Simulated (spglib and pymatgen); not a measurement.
Space group Pnma (No. 62); a = 7.4434 Å, b = 4.5157 Å, c = 8.5020 Å, α = 90.00°, β = 90.00°, γ = 90.00°

```csv
atom,site,symmetry,x,y,z
Eu,4c,.m.,0.0353,0.2500,0.8210
In,4c,.m.,0.1437,0.2500,0.4372
Pd,4c,.m.,0.2695,0.2500,0.1243
```

Task: Generate every atomic position in the conventional cell.

Result: 12 atoms, in fractional coordinates:

| atom | x | y | z |
|---|---|---|---|
| Eu | 0.0353 | 0.2500 | 0.8210 |
| Eu | 0.4647 | 0.7500 | 0.3210 |
| Eu | 0.5353 | 0.2500 | 0.6790 |
| Eu | 0.9647 | 0.7500 | 0.1790 |
| In | 0.1437 | 0.2500 | 0.4372 |
| In | 0.3563 | 0.7500 | 0.9372 |
| In | 0.6437 | 0.2500 | 0.0628 |
| In | 0.8563 | 0.7500 | 0.5628 |
| Pd | 0.2305 | 0.7500 | 0.6243 |
| Pd | 0.2695 | 0.2500 | 0.1243 |
| Pd | 0.7305 | 0.7500 | 0.8757 |
| Pd | 0.7695 | 0.2500 | 0.3757 |

Coordinates from mp-22322 of the Materials Project (computed, not measured). (spglib and pymatgen; tolerance 0.01 Å.)
